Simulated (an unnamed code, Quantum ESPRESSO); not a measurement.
# 1T-SnTe2, 1 layer: response to a perpendicular field, part 2 of 6

How does 1T-SnTe2, 1 layer respond to a gate-like field without added charge?

Quantum ESPRESSO 7.5; plane-wave DFT, PBE, GBRV ultrasoft pseudopotentials; geometry and cross-check by the unnamed code with PAW datasets.

So far: The starting structure; Relaxation with the unnamed code.

## Step 3: SCF with pw.x: no field

The zero-field run is the reference. tefield and dipfield are on already, so that all runs share k-points and boundary.

Level of this step: plane-wave DFT, PBE, GBRV ultrasoft pseudopotentials (Quantum ESPRESSO 7.5).

The input, f0.in:

```
&control
  prefix = 'f0'
  outdir = './out'
  pseudo_dir = './pseudo'
  calculation = 'scf'
  tprnfor = .true.
  tefield = .true.
  dipfield = .true.
/
&system
  ibrav = 0
  nat = 3
  ntyp = 2
  ecutwfc = 40
  ecutrho = 200
  occupations = 'smearing'
  smearing = 'fd'
  degauss = 0.004
  edir = 3
  emaxpos = 0.97
  eopreg = 0.04
  eamp = 0.0
/
&electrons
  conv_thr = 1e-09
  mixing_beta = 0.4
  electron_maxstep = 120
  mixing_mode = 'plain'
/
ATOMIC_SPECIES
  Te  127.6000  te_pbe_v1.uspp.F.UPF
  Sn  118.7100  sn_pbe_v1.4.uspp.F.UPF
CELL_PARAMETERS angstrom
  4.12985528138875 0.00000000000000 0.00000000000000
  -2.06492764069438 3.57655958763599 -0.00000000000000
  0.00000000000000 -0.00000000000000 20.00234610270000
ATOMIC_POSITIONS crystal
  Te  0.666666666667 0.333333333333 0.410803355931
  Sn  0.000000000000 -0.000000000000 0.500000079259
  Te  0.333333333333 0.666666666667 0.589196564811
K_POINTS automatic
  12 12 1 0 0 0
```

Command:

```sh
OMP_NUM_THREADS=1 mpirun -n 4 pw.x -nk 4 -in f0.in > f0.out
```

The log of the run:

```text
Program PWSCF v.7.5 starts
[citation notice left out]

     Parallel version (MPI & OpenMP), running on       4 processor cores
     Number of MPI processes:                 4
     Threads/MPI process:                     1

     MPI processes distributed on     1 nodes
[...]
Current dimensions of program PWSCF are:
     Max number of different atomic species (ntypx) = 10
     Max number of k-points (npk) =  40000
     Max angular momentum in pseudopotentials (lmaxx) =  4
     Presently no symmetry can be used with electric field

     K-points division:     npool     =       4
     Subspace diagonalization in iterative solution of the eigenvalue problem:
     a serial algorithm will be used

     G-vector sticks info
     --------------------
     sticks:   dense  smooth     PW     G-vecs:    dense   smooth      PW
     Sum         847     673    211                95457    68277   12211

     Using Slab Decomposition

     bravais-lattice index     =            0
     lattice parameter (alat)  =       7.8043  a.u.
     unit-cell volume          =    1993.7828 (a.u.)^3
     number of atoms/cell      =            3
     number of atomic types    =            2
     number of electrons       =        26.00
     number of Kohn-Sham states=           17
     kinetic-energy cutoff     =      40.0000  Ry
     charge density cutoff     =     200.0000  Ry
     scf convergence threshold =      1.0E-09
     mixing beta               =       0.4000
     number of iterations used =            8  plain     mixing
     Exchange-correlation=  SLA  PW   PBX  PBC
                           (   1   4   3   4   0   0   0)

     celldm(1)=   7.804295  celldm(2)=   0.000000  celldm(3)=   0.000000
     celldm(4)=   0.000000  celldm(5)=   0.000000  celldm(6)=   0.000000

     crystal axes: (cart. coord. in units of alat)
               a(1) = (   1.000000   0.000000   0.000000 )
               a(2) = (  -0.500000   0.866025  -0.000000 )
               a(3) = (   0.000000  -0.000000   4.843353 )

     reciprocal axes: (cart. coord. in units 2 pi/alat)
               b(1) = (  1.000000  0.577350  0.000000 )
               b(2) = ( -0.000000  1.154701  0.000000 )
               b(3) = ( -0.000000  0.000000  0.206469 )

     PseudoPot. # 1 for Te read from file:
     ./pseudo/te_pbe_v1.uspp.F.UPF
     Pseudo is Ultrasoft + core correction, Zval =  6.0
     Generated by new atomic code, or converted to UPF format
     Using radial grid of  891 points,  5 beta functions with:
                l(1) =   0
                l(2) =   0
                l(3) =   1
                l(4) =   1
                l(5) =   2
     Q(r) pseudized with  6 coefficients,  rinner =    1.800   1.800   1.800
                                                       1.800   1.800

     PseudoPot. # 2 for Sn read from file:
     ./pseudo/sn_pbe_v1.4.uspp.F.UPF
     Pseudo is Ultrasoft + core correction, Zval = 14.0
     Generated by new atomic code, or converted to UPF format
     Using radial grid of  891 points,  6 beta functions with:
                l(1) =   0
                l(2) =   0
                l(3) =   1
                l(4) =   1
                l(5) =   2
                l(6) =   2
     Q(r) pseudized with  8 coefficients,  rinner =    1.350   1.350   1.350
                                                       1.350   1.350

     atomic species   valence    mass     pseudopotential
     Te                6.00   127.60000     Te( 1.00)
     Sn               14.00   118.71000     Sn( 1.00)

     No symmetry found

   Cartesian axes

     site n.     atom                  positions (alat units)
         1        Te     tau(   1) = (   0.5000000   0.2886751   1.9896656  )
         2        Sn     tau(   2) = (   0.0000000   0.0000000   2.4216768  )
         3        Te     tau(   3) = (  -0.0000000   0.5773503   2.8536868  )

     number of k points=    74  Fermi-Dirac smearing, width (Ry)=  0.0040
                       cart. coord. in units 2pi/alat
        k(    1) = (   0.0000000   0.0000000   0.0000000), wk =   0.0138889
        k(    2) = (   0.0000000   0.0962250   0.0000000), wk =   0.0277778
        k(    3) = (   0.0000000   0.1924501   0.0000000), wk =   0.0277778
        k(    4) = (   0.0000000   0.2886751   0.0000000), wk =   0.0277778
        k(    5) = (   0.0000000   0.3849002   0.0000000), wk =   0.0277778
        k(    6) = (   0.0000000   0.4811252   0.0000000), wk =   0.0277778
        k(    7) = (   0.0000000  -0.5773503   0.0000000), wk =   0.0138889
        k(    8) = (   0.0833333   0.0481125   0.0000000), wk =   0.0277778
        k(    9) = (   0.0833333   0.1443376   0.0000000), wk =   0.0277778
        k(   10) = (   0.0833333   0.2405626   0.0000000), wk =   0.0277778
[...]
k(   74) = (  -0.5000000  -0.8660254   0.0000000), wk =   0.0138889

     Dense  grid:    95457 G-vectors     FFT dimensions: (  36,  36, 180)

     Smooth grid:    68277 G-vectors     FFT dimensions: (  32,  32, 160)

     Initial potential from superposition of free atoms

     starting charge      24.9995, renormalised to      26.0000

     negative rho (up, down):  1.872E-04 0.000E+00

     Adding external electric field

     Computed dipole along edir(3) :
        Dipole                0.0000 Ry au,          0.0000 Debye
        Dipole field          0.0000 Ry au,

        Potential amp.       -0.0000 Ry
        Total length         36.2870 bohr

     Starting wfcs are   17 randomized atomic wfcs

     Self-consistent Calculation

     iteration #  1     ecut=    40.00 Ry     beta= 0.40
     Davidson diagonalization with overlap
     ethr =  1.00E-02,  avg # of iterations =  2.7

     negative rho (up, down):  2.300E-05 0.000E+00

     Adding external electric field

     Computed dipole along edir(3) :
        Dipole                0.0002 Ry au,          0.0006 Debye
        Dipole field          0.0000 Ry au,

        Potential amp.       -0.0001 Ry
        Total length         36.2870 bohr

     total energy              =    -212.18848310 Ry
     estimated scf accuracy    <       0.41597785 Ry

     iteration #  2     ecut=    40.00 Ry     beta= 0.40
[...]
negative rho (up, down):  1.583E-05 0.000E+00

[...]
Dipole                0.0006 Ry au,          0.0016 Debye
[...]
total energy              =    -212.23866819 Ry
     estimated scf accuracy    <       0.05933763 Ry

     iteration #  3     ecut=    40.00 Ry     beta= 0.40
[...]
negative rho (up, down):  1.805E-05 0.000E+00

[...]
Dipole               -0.0012 Ry au,         -0.0031 Debye
[...]
total energy              =    -212.25259773 Ry
     estimated scf accuracy    <       0.00892547 Ry

     iteration #  4     ecut=    40.00 Ry     beta= 0.40
[...]
negative rho (up, down):  4.957E-05 0.000E+00

[...]
Dipole                0.0148 Ry au,          0.0376 Debye
[...]
total energy              =    -212.25318663 Ry
     estimated scf accuracy    <       0.00191700 Ry

     iteration #  5     ecut=    40.00 Ry     beta= 0.40
[...]
negative rho (up, down):  4.765E-05 0.000E+00

[...]
Dipole               -0.0058 Ry au,         -0.0146 Debye
[...]
total energy              =    -212.25363612 Ry
     estimated scf accuracy    <       0.00165352 Ry

     iteration #  6     ecut=    40.00 Ry     beta= 0.40
[...]
negative rho (up, down):  5.322E-05 0.000E+00

[...]
Dipole               -0.0008 Ry au,         -0.0021 Debye
[...]
total energy              =    -212.25339640 Ry
     estimated scf accuracy    <       0.00058648 Ry

     iteration #  7     ecut=    40.00 Ry     beta= 0.40
[...]
negative rho (up, down):  5.476E-05 0.000E+00

[...]
Dipole                0.0000 Ry au,          0.0001 Debye
[...]
total energy              =    -212.25356929 Ry
     estimated scf accuracy    <       0.00025594 Ry

     iteration #  8     ecut=    40.00 Ry     beta= 0.40
[...]
negative rho (up, down):  5.683E-05 0.000E+00

[...]
Dipole                0.0001 Ry au,          0.0003 Debye
[...]
total energy              =    -212.25360779 Ry
     estimated scf accuracy    <       0.00000342 Ry

     iteration #  9     ecut=    40.00 Ry     beta= 0.40
[...]
negative rho (up, down):  5.774E-05 0.000E+00

[...]
Dipole                0.0000 Ry au,          0.0001 Debye
[...]
total energy              =    -212.25361060 Ry
     estimated scf accuracy    <       0.00000292 Ry

     iteration # 10     ecut=    40.00 Ry     beta= 0.40
[...]
negative rho (up, down):  5.816E-05 0.000E+00

[...]
Dipole               -0.0000 Ry au,         -0.0000 Debye
[...]
total energy              =    -212.25361083 Ry
     estimated scf accuracy    <       0.00000022 Ry

     iteration # 11     ecut=    40.00 Ry     beta= 0.40
[...]
negative rho (up, down):  5.847E-05 0.000E+00

[...]
Dipole               -0.0000 Ry au,         -0.0000 Debye
[...]
total energy              =    -212.25361094 Ry
     estimated scf accuracy    <       0.00000019 Ry

     iteration # 12     ecut=    40.00 Ry     beta= 0.40
[...]
negative rho (up, down):  5.864E-05 0.000E+00

[...]
Dipole                0.0000 Ry au,          0.0000 Debye
[...]
total energy              =    -212.25361099 Ry
     estimated scf accuracy    <          1.1E-09 Ry

     iteration # 13     ecut=    40.00 Ry     beta= 0.40
[...]
negative rho (up, down):  5.889E-05 0.000E+00

[...]
Dipole               -0.0000 Ry au,         -0.0000 Debye
[...]
End of self-consistent calculation

          k = 0.0000 0.0000 0.0000 (  8531 PWs)   bands (ev):

   -22.7668 -22.7668 -22.7391 -22.7391 -22.7386 -13.3701 -12.0987  -7.0644
    -2.7835  -1.7804  -1.7804  -1.3182  -1.3182  -0.4257   1.3220   1.9837
     1.9837

          k = 0.0000 0.0962 0.0000 (  8511 PWs)   bands (ev):

   -22.7677 -22.7657 -22.7398 -22.7390 -22.7378 -13.3059 -12.0538  -7.0759
    -2.7530  -2.4633  -2.0123  -1.7226  -1.2639  -0.0219   1.6295   2.0269
     2.1302

          k = 0.0000 0.1925 0.0000 (  8487 PWs)   bands (ev):

   -22.7704 -22.7627 -22.7418 -22.7387 -22.7355 -13.1170 -11.9280  -7.1455
    -3.4916  -2.7704  -2.4329  -2.3901  -1.2903   0.0539   1.7100   2.4690
     2.7748

          k = 0.0000 0.2887 0.0000 (  8506 PWs)   bands (ev):

   -22.7745 -22.7592 -22.7443 -22.7376 -22.7323 -12.8164 -11.7508  -7.3645
    -4.3549  -3.3182  -2.8439  -2.4003  -1.4165  -0.4544   1.9612   2.7813
     2.9659

          k = 0.0000 0.3849 0.0000 (  8514 PWs)   bands (ev):

   -22.7789 -22.7566 -22.7465 -22.7357 -22.7288 -12.4339 -11.5809  -7.7676
    -4.9775  -3.7102  -3.1705  -2.2847  -1.5628  -1.0157   2.0220   2.6641
     2.9356

          k = 0.0000 0.4811 0.0000 (  8498 PWs)   bands (ev):

   -22.7823 -22.7552 -22.7481 -22.7337 -22.7263 -12.0341 -11.5087  -8.1844
    -5.3945  -3.7817  -3.3774  -2.2862  -1.6706  -1.3709   1.9093   2.5282
     2.9722

[...]
the Fermi energy is    -1.2934 ev

!    total energy              =    -212.25361099 Ry
     estimated scf accuracy    <          1.2E-10 Ry
     smearing contrib. (-TS)   =      -0.00102757 Ry
     internal energy E=F+TS    =    -212.25258342 Ry

     The total energy is F=E-TS. E is the sum of the following terms:
     one-electron contribution =    -668.25747655 Ry
     hartree contribution      =     340.81241275 Ry
     xc contribution           =     -71.82848230 Ry
     ewald contribution        =     187.02096269 Ry
     electric field correction =       0.00000000 Ry

     convergence has been achieved in  13 iterations

     negative rho (up, down):  5.889E-05 0.000E+00

     Forces acting on atoms (cartesian axes, Ry/au):

     atom    1 type  1   force =     0.00000002    0.00000006    0.00003496
     atom    2 type  2   force =    -0.00000008   -0.00000013   -0.00000383
     atom    3 type  1   force =     0.00000006    0.00000008   -0.00003114

     Total force =     0.000047     Total SCF correction =     0.000012
     SCF correction compared to forces is large: reduce conv_thr to get better values

[...]
=------------------------------------------------------------------------------=
   JOB DONE.
=------------------------------------------------------------------------------=
[key lines of the parts left out:]
Dipole field         -0.0000 Ry au,
```

Read from the output:

| Quantity | Value |
| --- | --- |
| free energy | -2887.8575 eV |
| energy at zero smearing | -2887.8505 eV |
| Fermi energy | -1.293 eV |
| dipole along the normal | 0 e·Å |
| valence top, on the run's zero | -1.264 eV |
| conduction bottom, on the run's zero | -1.461 eV |

By band count these two levels touch or overlap: there is no gap, and they are no band edges.

The run needed 13 iterations to bring the estimated error under 1e-09 Ry.

## Step 4: Electrostatic potential

The vacuum level is read from the electrostatic potential (plot_num = 11), averaged over planes.

The input, f0.pot.in:

```
&inputpp
  prefix = 'f0'
  outdir = './out'
  filplot = 'f0.pot.dat'
  plot_num = 11
/
```

Command:

```sh
OMP_NUM_THREADS=1 mpirun -n 4 pp.x -in f0.pot.in > f0.pot.out
```

Numbers from this step:

| Item | Value |
| --- | --- |
| work function of the upper face | 5.134 eV |
| slope of the potential above | 7.81e-5 eV/Å |
| upper vacuum line continued to the top atoms, over the Fermi level | 5.133 eV |
| work function of the lower face | 5.134 eV |
| slope of the potential below | -5.58e-5 eV/Å |
| lower vacuum line continued to the bottom atoms, over the Fermi level | 5.133 eV |

The vacuum is flat to 0.1 meV/Å, so its level is well defined. Inside the slab the curve depends on the local part of the pseudopotentials; only the vacuum level has a meaning of its own.

(Part 2 of 6 ends here.)

[Logs are printed without paths, hosts, clocks, repeated set-up lines and the standing remarks that a program may print on its own settings, such as how far it seeks lower states.]

[Hosts, paths, dates, database ids (printed as entryN), source tags and the programs' standing remarks are cut or masked in the printed files.]

[Maps of the electrostatic potential energy from the unnamed code leave out the sawtooth potential of an applied field or a dipole correction, so their vacuum need not be flat; planar profiles and work functions include it.]
